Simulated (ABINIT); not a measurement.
A self-consistent single point of LuIn₃ (Pm-3m, 4 atoms in the cell) with ABINIT.

Method of the run: PBEsol, PAW (JTH v2.0 PBE PAW, files made for PBE) (plane waves; ABINIT 10.0.3).

The change in words: lattice scaled by 0.98. Reference geometry:
```xyz
4
Lattice="4.5739 0.0000 0.0000 0.0000 4.5739 0.0000 0.0000 0.0000 4.5739" Properties=species:S:1:pos:R:3 pbc="T T T"
Lu     0.0000     0.0000     0.0000
In     2.2870     0.0000     2.2870
In     0.0000     2.2870     2.2870
In     2.2870     2.2870     0.0000
```

Reference input (self-consistent single point, DFT, PBEsol, plane waves, PAW (JTH v2.0 PBE PAW, files made for PBE)): pseudos = [Lu.GGA_PBE-JTH.xml, In.GGA_PBE-JTH.xml]; ecut = 24 Ha; pawecutdg = 48 Ha; pawxcdev = 0; ixc = -116133; occopt = 3; tsmear = 0.00183747 Ha; ngkpt = 6 6 6; nshiftk = 1; shiftk = 0 0 0; potentials = JTH v2.0 PBE PAW; nband = 41. This run's input differs from it in these lines:

```diff
@@ -3,3 +3,3 @@
 pseudos "Lu.GGA_PBE-JTH.xml, In.GGA_PBE-JTH.xml"
-acell 8.6434561159 8.6434561159 8.6434561159
+acell 8.4705877495 8.4705877495 8.4705877495
 rprim
```

Output, abridged:

```
--- !BeginCycle
solver: {iscf: 17, nstep: 60, nline: 4, wfoptalg: 10, }
tolerances: {tolvrs: 1.00E-11, }
...

     iter   Etot(hartree)      deltaE(h)  residm     nres2
 ETOT  1  -438.91314072518    -4.389E+02 1.018E+01 1.573E+02
 ETOT  2  -452.00590943130    -1.309E+01 1.752E+00 1.238E+02
 ETOT  3  -451.93865153337     6.726E-02 4.557E-01 3.304E+01
 ETOT  4  -451.86163114563     7.702E-02 5.587E-01 8.437E+00
 ETOT  5  -451.84366967366     1.796E-02 8.750E-02 4.066E+00
   [... 14 lines left out ...]
 ETOT 20  -451.82773246145    -1.171E-11 5.756E-04 6.200E-10
 ETOT 21  -451.82773246144     5.400E-12 1.118E-03 4.508E-11
 ETOT 22  -451.82773246144     4.889E-12 7.746E-04 1.473E-11
 ETOT 23  -451.82773246144    -5.400E-12 1.123E-03 4.186E-12
 At SCF step   23       nres2   =  4.19E-12 < tolvrs=  1.00E-11 =>converged.

 Cartesian components of stress tensor (hartree/bohr^3)
  sigma(1 1)= -4.69765625E-05  sigma(3 2)=  0.00000000E+00
  sigma(2 2)= -4.69765625E-05  sigma(3 1)=  0.00000000E+00
  sigma(3 3)= -4.69765625E-05  sigma(2 1)=  0.00000000E+00

 ----iterations are completed or convergence reached----

 reduced coordinates (array xred) for    4 atoms
       0.000000000000      0.000000000000      0.000000000000
       0.500000000000      0.000000000000      0.500000000000
       0.000000000000      0.500000000000      0.500000000000
       0.500000000000      0.500000000000      0.000000000000
 cartesian forces (eV/Angstrom) at end:
    1     -0.00000000000000    -0.00000000000000    -0.00000000000000
   [... lines left out ...]
 Fermi (or HOMO) energy (hartree) =   0.28130   Average Vxc (hartree)=  -0.40988
   [... lines left out ...]
'-kT*entropy'       : -3.59143201760416E-04
total_energy        : -4.51827733318003E+02
total_energy_eV     : -1.22948578899099E+04
...

-Cartesian components of stress tensor (GPa)         [Pressure=  1.3821E+00 GPa]
- sigma(1 1)= -1.38209795E+00  sigma(3 2)=  0.00000000E+00
- sigma(2 2)= -1.38209795E+00  sigma(3 1)=  0.00000000E+00
- sigma(3 3)= -1.38209795E+00  sigma(2 1)=  0.00000000E+00

 Calculation completed.
```

The run converged in 23 iterations. Against the reference run the free energy drops by 3.1 meV/atom and the pressure goes from -2.33 to 1.38 GPa.

The starting cell comes from a database of computed structures (which also holds hypothetical and non-ambient phases and stackings), without a prior relaxation at this level. For this run, on top of that: lattice scaled by 0.98. The potentials were made for another functional than the one used.

Cost on one core of a shared machine: roughly 4 min.
